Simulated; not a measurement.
# Lattice dynamics of (SrS)1(CaSe)2 [001] superlattice, started as rocksalt type, part 2 of 3

Wanted: phonon frequencies of (SrS)1(CaSe)2 [001] superlattice, started as rocksalt type and what follows from them.

DFT PBEsol, scalar-relativistic, plane waves, PAW.

So far: Set-up; Relaxation.

The structure was built from a prototype and need not be the compound's stable phase.

## (2) Relaxation (continued)

ELF in the ac plane of the conventional cell at fractional y = 0.000, with atoms of Ca and S and Se and Sr within 0.2 Å of it. It is the smooth field of the valence electrons, not physical close to the nuclei.

Values, 24 rows by 14 columns, each cell a mean:
```
0.59 0.75 0.78 0.52 0.14 0.04 0.05 0.05 0.04 0.05 0.29 0.67 0.79 0.66
0.38 0.32 0.21 0.10 0.05 0.04 0.04 0.04 0.04 0.04 0.07 0.15 0.27 0.36
0.69 0.68 0.66 0.60 0.46 0.25 0.09 0.07 0.15 0.34 0.53 0.64 0.68 0.69
0.41 0.58 0.76 0.79 0.72 0.49 0.18 0.11 0.31 0.62 0.77 0.79 0.70 0.49
0.45 0.61 0.76 0.78 0.70 0.45 0.16 0.10 0.28 0.59 0.75 0.78 0.71 0.52
0.71 0.70 0.66 0.55 0.37 0.17 0.07 0.05 0.10 0.26 0.46 0.61 0.68 0.71
0.36 0.30 0.17 0.08 0.04 0.04 0.05 0.05 0.05 0.04 0.05 0.11 0.23 0.34
0.82 0.83 0.71 0.34 0.06 0.05 0.08 0.09 0.07 0.04 0.14 0.53 0.80 0.83
0.82 0.81 0.67 0.29 0.05 0.05 0.08 0.09 0.07 0.04 0.13 0.48 0.76 0.82
0.30 0.25 0.15 0.08 0.05 0.05 0.05 0.05 0.05 0.05 0.07 0.11 0.20 0.28
0.77 0.76 0.72 0.62 0.43 0.20 0.07 0.04 0.11 0.30 0.53 0.68 0.74 0.76
0.32 0.58 0.82 0.84 0.72 0.42 0.12 0.07 0.24 0.58 0.79 0.85 0.75 0.43
0.50 0.69 0.83 0.82 0.69 0.39 0.11 0.06 0.22 0.54 0.76 0.84 0.79 0.58
0.64 0.63 0.58 0.49 0.32 0.14 0.05 0.04 0.09 0.22 0.40 0.54 0.61 0.63
0.42 0.35 0.20 0.07 0.04 0.04 0.05 0.06 0.05 0.04 0.04 0.12 0.28 0.40
0.81 0.84 0.75 0.37 0.07 0.05 0.08 0.09 0.07 0.04 0.16 0.58 0.82 0.83
0.81 0.78 0.60 0.25 0.04 0.04 0.08 0.08 0.06 0.03 0.10 0.42 0.71 0.80
0.31 0.26 0.19 0.13 0.08 0.05 0.04 0.04 0.05 0.06 0.10 0.15 0.23 0.29
0.77 0.77 0.74 0.66 0.48 0.24 0.09 0.06 0.14 0.35 0.57 0.71 0.76 0.77
0.32 0.52 0.74 0.78 0.72 0.48 0.18 0.11 0.30 0.62 0.76 0.78 0.67 0.41
0.56 0.67 0.78 0.78 0.70 0.46 0.17 0.11 0.29 0.59 0.75 0.79 0.74 0.60
0.56 0.55 0.52 0.46 0.33 0.17 0.07 0.05 0.11 0.25 0.40 0.50 0.54 0.55
0.52 0.46 0.32 0.14 0.04 0.03 0.04 0.04 0.03 0.03 0.07 0.22 0.40 0.50
0.41 0.67 0.81 0.60 0.18 0.04 0.05 0.06 0.04 0.07 0.36 0.75 0.79 0.53
```
Columns run along a (4.2 Å), rows up along c (17.7 Å), edges of the conventional cell, whose origin can differ from the input's. Atoms in or near the plane, at fractional coordinates: Ca at (0.00, 0.66), Ca at (0.00, 0.34), S at (0.00, 0.50), Se at (0.00, 0.17), Se at (0.00, 0.83), Sr at (0.00, 0.00).

In this step the volume went from 26.37 to 25.73 Å³/atom.

## (3) Relaxing to small forces for the phonons

Phonons need a cell at rest on their own settings, so the relaxation is repeated with tight tolerances on forces and stress on the k mesh and occupations of the first response run.

input.yaml

```yaml
crystal:
  lattice:
    - [2.9517026615, 2.9517026615, 0.0]
    - [-2.9517026615, 2.9517026615, 0.0]
    - [2.9517026615, 0.0, 8.8603298613]
  atoms:
    - { symbol: Ca, position: [0.3356938716, 0.6643061284, 0.3286122568] }
    - { symbol: Ca, position: [0.6643061284, 0.3356938716, 0.6713877432] }
    - { symbol: S, position: [0.5, 0.5, 0.0] }
    - { symbol: Se, position: [0.8297315317, 0.1702684683, 0.3405369367] }
    - { symbol: Se, position: [0.1702684683, 0.8297315317, 0.6594630633] }
    - { symbol: Sr, position: [0.0, 0.0, 0.0] }
kpoints:
  mp_grid: { grid: [8, 8, 8] }
hamiltonian:
  xc: pbesol
scf:
  occupations: { method: fixed }
output:
  forces: true
  stress: true
  eigenvalues: true
relax:
  adjacent_minimum: "off"
  f_tol: 0.001
  max_steps: 60
  cell: { stress_tol: 0.01 }
```

Command:

```bash
dft run input.yaml --threads 4 --pin off --max-ram 14336MiB --backend cpu --events-out ev --progress --plain --runs-dir out
```

Numbers of over 12 decimals in the logs are rounded to 6 here.

Log:

```text
[...]
Crystal: 6 atoms, lattice volume = 154.392 Å³
Basis set: ecut = 420 eV, 3001 PW (Γ), exchange–correlation on 60×60×128 points (8 copies of the dense FFT grid, shifted against one another)
Bands: 41, of which v1, the nominal top of the filled ones, is band 34 counted from 1 (33 counted from 0)
Symmetry: 16 space group operations
[...]
k-points: 59 of 512
[...]
- [2.9517026615, 2.9517026615, 0.0]
    - [-2.9517026615, 2.9517026615, 0.0]
    - [2.9517026615, 0.0, 8.8603298613]
  atoms:
    - { symbol: Ca, position: [0.335694, 0.6643061284, 0.3286122568] }
    - { symbol: Ca, position: [0.664306, 0.335694, 0.671388] }
    - { symbol: S, position: [0.500000, 0.500000, 0.0] }
    - { symbol: Se, position: [0.82973153165, 0.170268, 0.3405369367] }
    - { symbol: Se, position: [0.170268, 0.82973153165, 0.6594630633] }
    - { symbol: Sr, position: [0.0, 0.0, 0.0] }
[key lines of the parts left out:]
SCF converged after 6 iterations
Free energy (F): -18825.537511 eV
Fermi energy:    6.825145 eV
P = ⅓ Tr σ = 0.0005 GPa (0.005 kbar)
```

Wall time 14 s (4 threads of Arm Neoverse V1, shared host); peak memory 0.67 GiB; 56 s of CPU time.

Little changed from the start: no atom moved by 0.005 Å and no cell edge by 0.1 %.

This step gave:

* pressure: 5.40e-4 GPa
* direct gap on mesh: 2.165 eV

The largest force component left is 0.63 meV/Å and the pressure is 0.001 GPa, within the tolerances set. The cell now holds 25.73 Å³/atom.

## (4) Linear response at the zone centre

The zone centre is the only wavevector solved here; it holds the modes that light can see, as far as symmetry allows. The response to a homogeneous field gives the Born charges and the dielectric tensor, and its change with displacement the Raman tensors.

input.yaml

```yaml
crystal:
  lattice:
    - [2.9517026615, 2.9517026615, 0.0]
    - [-2.9517026615, 2.9517026615, 0.0]
    - [2.9517026615, 0.0, 8.8603298613]
  atoms:
    - { symbol: Ca, position: [0.3356938716, 0.6643061284, 0.3286122568] }
    - { symbol: Ca, position: [0.6643061284, 0.3356938716, 0.6713877432] }
    - { symbol: S, position: [0.5, 0.5, 0.0] }
    - { symbol: Se, position: [0.8297315316, 0.1702684683, 0.3405369367] }
    - { symbol: Se, position: [0.1702684683, 0.8297315316, 0.6594630633] }
    - { symbol: Sr, position: [0.0, 0.0, 0.0] }
kpoints:
  mp_grid: { grid: [8, 8, 8] }
hamiltonian:
  xc: pbesol
scf:
  occupations: { method: fixed }
output:
  eigenvalues: true
phonons:
  method: dfpt
  dielectric: true
  rigid_motions: translations
  raman: true
```

Log:

```text
Warning: crystal.symmetry: narrowed to the stabiliser of the run's FFT grids — unitary ops 16 → 4. A phonons.method: dfpt run fills in the rows of the dynamical matrix that it does not solve by its symmetry operations, which is exact only for operations that map its FFT grids onto themselves: filled in by any other, the frequencies could depend on the order in which like atoms are typed, or, by more than the grids' own error, on where the crystal sits among the grids' points. Excluded: 12 operations. The run can therefore solve more perturbations, solve them on more k-points, or both, and cost more. [rest of the remark cut]
[...]
Crystal: 6 atoms, lattice volume = 154.392 Å³
Basis set: ecut = 420 eV, 3001 PW (Γ), exchange–correlation on 60×60×128 points (8 copies of the dense FFT grid, shifted against one another)
Bands: 41, of which v1, the nominal top of the filled ones, is band 34 counted from 1 (33 counted from 0)
Symmetry: 16 space group operations
k-points: 260 of 512 (irreducible under 1 space group operation, time reversal used)
[...]
SCF iter   1: F=—  HF=-18825.545137 eV  |F-HF|=—  |Δ(HF+E_count)|=         —  Δρ=3.46e-3  dr2=3.16e-2  ethr=1.77e-3  ⟨swp⟩=5.6  Hψ=42819  notcnv=0  defer=1135
[...]
SCF iter   9: F=-18825.537511 eV  HF=-18825.537511 eV  |F-HF|=7.28e-12  |Δ(HF+E_count)|=  3.93e-10  Δρ=1.74e-7  dr2=3.17e-11  ethr=1.00e-12  ⟨swp⟩=20.9  Hψ=88528  notcnv=0
SCF 1 converged in 9 iterations: F = -18825.537511 eV  dr2 = 3.17e-11
[...]
NSCF: frozen V_eff on 3 k-points
DFPT response loops at Γ: preconditioner auto → Resta (q_TF=auto, 2.380 Å⁻¹)  ε∞=5.5 (no band partly filled); β = 1.00, the filter's whole step (`scf.mixing.beta` (0.50) is not read by the response loops at its default; to damp them type it under 1.00, their step now; it binds the ground state too); Broyden in place of MSR1
── the response to a field inside a basis, on 10×10×8 k-points: an SCF that follows is theirs, and a resumed run solves both again ──
Bands: 35, of which v1, the nominal top of the filled ones, is band 34 counted from 1 (33 counted from 0)
k-points: 220
[...]
Eigensolver: Dense (220 Hₖ)
SCF iter   1: F=—  HF=-18825.474190 eV  |F-HF|=—  |Δ(HF+E_count)|=         —  Δρ=2.05e-4  dr2=1.65e-5  ethr=1.00e-1
[...]
SCF iter   7: F=-18825.474209 eV  HF=-18825.474209 eV  |F-HF|=0.00e0  |Δ(HF+E_count)|=  7.28e-11  Δρ=6.37e-8  dr2=6.17e-12  ethr=1.00e-12
SCF 1 converged in 7 iterations: F = -18825.474209 eV  dr2 = 6.17e-12
[...]
SCF converged after 9 iterations
Free energy (F): -18825.537511 eV
[...]
Internal energy: -18825.537511 eV  (E = F + TS)
E sigma→0 (E₀):  -18825.537511 eV
Fermi energy:    6.825145 eV
[...]
--- Band table (eV; the first three rows and the last of 260) ---
  k-point 0: bands = [... 30 lower, 6.1019, 6.8013, 6.8251, 6.8251, 9.1189, 9.1987, 10.1806, 10.6596, ... 3 higher]
  k-point 1: bands = [... 30 lower, 6.1491, 6.6477, 6.8001, 6.8001, 9.0057, 9.3477, 10.3008, 10.6151, ... 3 higher]
  k-point 2: bands = [... 30 lower, 6.2201, 6.2763, 6.7343, 6.7343, 8.8995, 9.5590, 10.4794, 10.5406, ... 3 higher]
  k-point 259: bands = [... 30 lower, 5.4291, 5.5114, 6.0109, 6.0427, 8.8113, 10.0768, 10.2012, 12.0174, ... 3 higher]
--- Phonons (Γ-DFPT): 12 representative perturbations + reference, on 260 of 512 k-points (Σ response iterations 37) ---
  ASR residual: 1.840e-4 → 0.000e0 eV/Å²; symmetrization residual: 9.339e-6 eV/Å²
  The last average, over the group as it would stand without the narrowing to the FFT grids, took up to 7.636e-6 eV/Å² of the zone centre's force constants
  ASR residual per site (eV/Å²): 9.26e-6 9.26e-6 2.15e-5 6.92e-5 6.92e-5 1.84e-4
  Γ frequencies (cm⁻¹): 0.00 0.00 0.00 72.72 72.72 73.54 73.54 153.44 157.44 173.82 176.98 176.98 179.16 179.16 183.74 193.07 209.38 209.38
  ε∞ (high-frequency dielectric tensor):
        5.512085    -0.000000    -0.000000
       -0.000000     5.512085     0.000000
       -0.000000     0.000000     5.493582
  ε⁰ (static dielectric tensor: ions relaxed, cell fixed):
       11.960051     0.000000    -0.000000
        0.000000    11.960051     0.000000
       -0.000000     0.000000    12.586382
  ε⁰ − ε∞ (ionic part):
        6.447966     0.000000    -0.000000
        0.000000     6.447966     0.000000
       -0.000000     0.000000     7.092800
  softest optical mode at Γ: 72.72 cm⁻¹; the repairs (sum rule, projections) moved no ω² at Γ by more than (1.79 cm⁻¹)²
  Born effective charges Z* (e; rows j = field, columns β = displacement):
    site 0:
         2.37871   -0.00000   -0.00000
        -0.00000    2.37871    0.00000
        -0.00000    0.00000    2.30017
    site 1:
         2.37871   -0.00000   -0.00000
        -0.00000    2.37871    0.00000
        -0.00000    0.00000    2.30017
    site 2:
        -2.38649   -0.00000    0.00000
         0.00000   -2.38649   -0.00000
         0.00000   -0.00000   -2.62372
    site 3:
        -2.36606    0.00000   -0.00000
        -0.00000   -2.36606   -0.00000
        -0.00000   -0.00000   -2.23074
    site 4:
        -2.36606    0.00000    0.00000
        -0.00000   -2.36606   -0.00000
         0.00000   -0.00000   -2.23074
    site 5:
         2.36119   -0.00000    0.00000
        -0.00000    2.36119   -0.00000
        -0.00000   -0.00000    2.48487
  Z* charge neutrality: 1.892e-2 e pre-enforcement
  solved inside a basis spanned on kpoints, on 10×10×8 k-points transformed towards the longest dipole: ε∞ is read to err by 2.1e-2, Z* by 2.2e-2 e (field_mesh: kpoints solves on kpoints); Z* is corrected for what the basis lacks
  Raman tensors (in the event stream and the table raman_tensors.tsv): an entry may err by 5.3e-1 Å², one of the second-order susceptibility by 2.2e-18 pm/V (basis, points and sum rule); their sum over the sites missed zero by 5.551e-16 Å² ahead of its enforcement
  optical modes at Γ without the LO–TO term, one row a degenerate level:
      ω (cm⁻¹)  modes    IR ((D/Å)²/amu)  static Raman (Å⁴/amu)  depolarisation
         72.72      2             0.3918                 0.0000               —
         73.54      2             0.0000                 0.7208           0.750
        153.44      1             0.0000                 1.0731           0.005
        157.44      1             0.5454                 0.0000               —
        173.82      1            14.0531                 0.0000               —
        176.98      2            18.4259                 0.0000               —
        179.16      2             0.0000                 0.4554           0.750
        183.74      1             0.0000                 8.1127           0.003
        193.07      1             0.9798                 0.0000               —
        209.38      2            11.8857                 0.0000               —
  optical modes at Γ + LO–TO along q̂ = [1.0000, 0.0000, 0.0000]:
      ω (cm⁻¹)  modes    IR ((D/Å)²/amu)  static Raman (Å⁴/amu)  depolarisation
         72.72      1             0.1959                 0.0000               —
         73.54      2             0.0000                 0.7208           0.750
         74.19      1             0.0374                 0.0000               —
        153.44      1             0.0000                 1.0731           0.005
        157.44      1             0.5454                 0.0000               —
        173.82      1            14.0531                 0.0000               —
        176.98      1             9.2130                 0.0000               —
        179.16      2             0.0000                 0.4554           0.750
        183.74      1             0.0000                 8.1127           0.003
        193.07      1             0.9798                 0.0000               —
        194.72      1             0.4174                 0.0000               —
        209.38      1             5.9429                 0.0000               —
        274.78      1            14.8969                 0.0000               —
  optical modes at Γ + LO–TO along q̂ = [0.0000, 1.0000, 0.0000]:
      ω (cm⁻¹)  modes    IR ((D/Å)²/amu)  static Raman (Å⁴/amu)  depolarisation
         72.72      1             0.1959                 0.0000               —
         73.54      2             0.0000                 0.7208           0.750
         74.19      1             0.0374                 0.0000               —
        153.44      1             0.0000                 1.0731           0.005
        157.44      1             0.5454                 0.0000               —
        173.82      1            14.0531                 0.0000               —
        176.98      1             9.2130                 0.0000               —
        179.16      2             0.0000                 0.4554           0.750
        183.74      1             0.0000                 8.1127           0.003
        193.07      1             0.9798                 0.0000               —
        194.72      1             0.4174                 0.0000               —
        209.38      1             5.9429                 0.0000               —
        274.78      1            14.8969                 0.0000               —
  optical modes at Γ + LO–TO along q̂ = [0.0000, 0.0000, 1.0000]:
      ω (cm⁻¹)  modes    IR ((D/Å)²/amu)  static Raman (Å⁴/amu)  depolarisation
         72.72      2             0.3918                 0.0000               —
         73.54      2             0.0000                 0.7208           0.750
        153.44      1             0.0000                 1.0731           0.005
        157.99      1             0.0084                 0.0000               —
        176.98      2            18.4259                 0.0000               —
        179.16      2             0.0000                 0.4554           0.750
        183.74      1             0.0000                 8.1127           0.003
        191.66      1             0.0433                 0.0000               —
        209.38      2            11.8857                 0.0000               —
        264.12      1            15.5266                 0.0000               —
```

The job ended after 48 min (4 threads; peak memory 6.6 GiB; 3.2 h of CPU time).

In the SCF lines HF is the Harris–Foulkes energy and dr2 the Hartree energy of the density residual, in eV; the loop may stop once dr2 is under the threshold and the program's other checks hold. Hψ counts applications of the Hamiltonian.

This step gave:

```
sum-rule residual before enforcement                    : 1.84e-4 eV/Å²
miss of the charge sum rule                             : 0.01892 e
estimated error of the dielectric tensor                : 0.02073
estimated error of the Born charges                     : 0.02227 e
point group                                             : 4/mmm
highest optical mode at the zone centre (no LO-TO term) : 209.4 cm⁻¹
lowest optical zone-centre mode                         : 72.72 cm⁻¹
mean high-frequency dielectric constant                 : 5.506
largest Born charge (third of the trace)                : -2.466 e
mean static dielectric constant                         : 12.17
top of the zone-centre spectrum with the field          : 274.8 cm⁻¹
```

Without the LO-TO term. Patterns of degenerate modes are one choice out of their space. Modes at Γ, with each element's share of the kinetic energy:

| mode | frequency (cm⁻¹) | symmetry | Ca % | S % | Se % | Sr % |
| --- | --- | --- | --- | --- | --- | --- |
| 1 | 0.0 | acoustic | 22 | 9 | 44 | 24 |
| 2 | 0.0 | acoustic | 22 | 9 | 44 | 24 |
| 3 | 0.0 | acoustic | 22 | 9 | 44 | 24 |
| 4 | 72.7 | Eu | 7 | 12 | 27 | 54 |
| 5 | 72.7 | Eu | 7 | 12 | 27 | 54 |
| 6 | 73.5 | Eg | 29 | 0 | 71 | 0 |
| 7 | 73.5 | Eg | 29 | 0 | 71 | 0 |
| 8 | 153.4 | A1g | 0 | 0 | 100 | 0 |
| 9 | 157.4 | A2u | 9 | 2 | 21 | 67 |
| 10 | 173.8 | A2u | 62 | 16 | 21 | 1 |
| 11 | 177.0 | Eu | 70 | 0 | 29 | 1 |
| 12 | 177.0 | Eu | 70 | 0 | 29 | 1 |
| 13 | 179.2 | Eg | 71 | 0 | 29 | 0 |
| 14 | 179.2 | Eg | 71 | 0 | 29 | 0 |
| 15 | 183.7 | A1g | 100 | 0 | 0 | 0 |
| 16 | 193.1 | A2u | 6 | 73 | 13 | 7 |
| 17 | 209.4 | Eu | 0 | 79 | 0 | 21 |
| 18 | 209.4 | Eu | 0 | 79 | 0 | 21 |

Displacements in mode 5 (72.7 cm⁻¹), the largest set to 1:
```
Ca1 -0.38  0.00  0.00
Ca2 -0.38  0.00  0.00
S3   0.78  0.00  0.00
Se4 -0.52  0.00  0.00
Se5 -0.52  0.00  0.00
Sr6  1.00  0.00  0.00
```

Displacements in mode 10 (173.8 cm⁻¹), the largest set to 1:
```
Ca1  0.00  0.00  1.00
Ca2  0.00  0.00  1.00
S3   0.00  0.00 -0.80
Se4  0.00  0.00 -0.42
Se5  0.00  0.00 -0.42
Sr6  0.00  0.00  0.13
```

Optical modes at the zone centre, without and with the macroscopic field of the longitudinal modes; each column is sorted by frequency, so a row need not hold one and the same mode. Modes with and without the field, by row:

| rank among optical modes | no field (cm⁻¹) | q along (1, 0, 0) (cm⁻¹) | q along (0, 0, 1) (cm⁻¹) |
| --- | --- | --- | --- |
| 1 | 72.7 | 72.7 | 72.7 |
| 2 | 72.7 | 73.5 | 72.7 |
| 3 | 73.5 | 73.5 | 73.5 |
| 4 | 73.5 | 74.2 | 73.5 |
| 5 | 153.4 | 153.4 | 153.4 |
| 6 | 157.4 | 157.4 | 158 |
| 7 | 173.8 | 173.8 | 177 |
| 8 | 177 | 177 | 177 |
| 9 | 177 | 179.2 | 179.2 |
| 10 | 179.2 | 179.2 | 179.2 |
| 11 | 179.2 | 183.7 | 183.7 |
| 12 | 183.7 | 193.1 | 191.7 |
| 13 | 193.1 | 194.7 | 209.4 |
| 14 | 209.4 | 209.4 | 209.4 |
| 15 | 209.4 | 274.8 | 264.1 |

Born charge (rows field, columns displacement) (e), principal values of the symmetric part by kind of site:

| atom | atoms with these values | low | middle | high | mean |
| --- | --- | --- | --- | --- | --- |
| Ca1 | 2 | 2.30 | 2.38 | 2.38 | 2.35 |
| S3 | 1 | -2.62 | -2.39 | -2.39 | -2.47 |
| Se4 | 2 | -2.37 | -2.37 | -2.23 | -2.32 |
| Sr6 | 1 | 2.36 | 2.36 | 2.48 | 2.40 |

In full for Ca1:

```
2.38 0.00 0.00
0.00 2.38 0.00
0.00 0.00 2.30
```

High-frequency dielectric tensor:

```
5.51 0.00 0.00
0.00 5.51 0.00
0.00 0.00 5.49
```

Static dielectric tensor (ions relaxed, fixed cell):

```
11.96  0.00  0.00
 0.00 11.96  0.00
 0.00  0.00 12.59
```

(Continued in part 3 of 3.)

[Logs are printed without paths, hosts, clocks, repeated set-up lines and the standing remarks that a program may print on its own settings, such as how far it seeks lower states.]

[Hosts, paths, dates, database ids (printed as entryN), source tags and the programs' standing remarks are cut or masked in the printed files.]
